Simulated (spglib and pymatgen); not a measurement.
**Ce$_{4}$Cu$_{3}$(SO)$_{4}$: a form to analyse**

```
CELL_PARAMETERS angstrom
     -2.74260     2.74260     8.29562
      2.74260    -2.74260     8.29562
      2.74260     2.74260    -8.29562
ATOMIC_POSITIONS crystal
  Ce 0.42199 0.42199 0.49892
  Ce 0.57801 0.07693 0.00000
  Ce 0.92307 0.92307 0.50108
  Ce 0.07693 0.57801 0.00000
  Cu 0.00000 0.00000 0.00000
  Cu 0.00000 0.50000 0.50000
  Cu 0.50000 0.00000 0.50000
  S  0.66700 0.66700 0.50122
  S  0.33300 0.83422 0.00000
  S  0.16578 0.16578 0.49878
  S  0.83422 0.33300 0.00000
  O  0.25038 0.25038 0.00000
  O  0.74962 0.74962 0.00000
  O  0.75000 0.25000 0.50000
  O  0.25000 0.75000 0.50000
```

Q: Determine the space group and list the independent atoms.

A: Tetragonal, point group -42m, Pearson symbol tI30; the primitive cell holds 15 atoms. Sites, in one of the equivalent choices of origin:

Space group I-42m (No. 121); a = b = 5.485 Å, c = 16.591 Å, α = β = γ = 90.00°

```tsv
atom	site	symmetry	x	y	z
Ce	8i	..m	0.2495	0.2495	0.1725
Cu	2a	-42m	0.0000	0.0000	0.0000
Cu	4c	222.	0.0000	0.5000	0.0000
S	8i	..m	0.2506	0.2506	0.4164
O	4e	2.mm	0.0000	0.0000	0.2504
O	4d	-4..	0.0000	0.5000	0.2500
```

The structure is the DFT-relaxed one (GGA, GGA+U or r2SCAN) of Materials Project entry mp-1226848. Worked out with spglib and pymatgen to 0.01 Å.
